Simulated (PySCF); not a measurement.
Gas-phase reaction: Si2O(OH)6 + 2 SiCl ⇌ SiOCl2 + 3 O2 + 3 SiH2

Computed with PySCF (xtb for GFN2) and rigid-rotor harmonic-oscillator thermochemistry at 1 bar. † marks an energy on the PBE0/def2-TZVP geometry and frequencies; other levels use their own. MP2 freezes the core. 6-31G* has spherical d functions here. Open shells (unrestricted): SiCl (multiplicity 2, electronic degeneracy 4), O2 (multiplicity 3); the rest are closed-shell singlets. GFN2 has no spin-polarisation term. Spin-orbit splitting is ignored; it lowers the true energy and changes the entropy of SiCl. B3LYP is the form with VWN-RPA correlation. No R ln 2 is added for the mirror-image form of Si2O(OH)6. Si2O(OH)6, SiOCl2: computed as isolated molecules; such fragments, hydroxides, amides, oligomers or adducts are transient or little studied in the gas. MP2 isn't extrapolated to the basis-set limit; its ΔH°(298 K) is 2331.3 kJ in def2-SVP and 2567.4 kJ in def2-TZVPP. The harmonic model lacks anharmonicity and excited electronic states, which grow with temperature; levels with a mode under 35 cm⁻¹ are left out. Internal rotation in Si2O(OH)6 is treated as a harmonic vibration of one conformer, which makes the entropy rough.

ΔH° and ΔS° at 298 K: B3LYP/6-31G* 2166 kJ, 620 J/K; GFN2-xTB 2799 kJ, 593 J/K; HF/def2-TZVP† 2333 kJ, 610 J/K; MP2/def2-TZVPP† 2567 kJ, 610 J/K.

Question: With the heat capacities included, give log10 K (1 bar) at 800, 1000, 1200, 1400, 2000 K from B3LYP/6-31G*, GFN2-xTB, HF/def2-TZVP†, MP2/def2-TZVPP†.

Answer: 
| T (K) | B3LYP/6-31G* | GFN2-xTB | HF/def2-TZVP† | MP2/def2-TZVPP† |
|---|---|---|---|---|
| 800 | -109.5 | -152.4 | -121.0 | -136.3 |
| 1000 | -81.5 | -116.2 | -90.8 | -103.1 |
| 1200 | -62.9 | -92.1 | -70.8 | -81.0 |
| 1400 | -49.7 | -75.0 | -56.5 | -65.3 |
| 2000 | -26.0 | -44.3 | -31.0 | -37.1 |
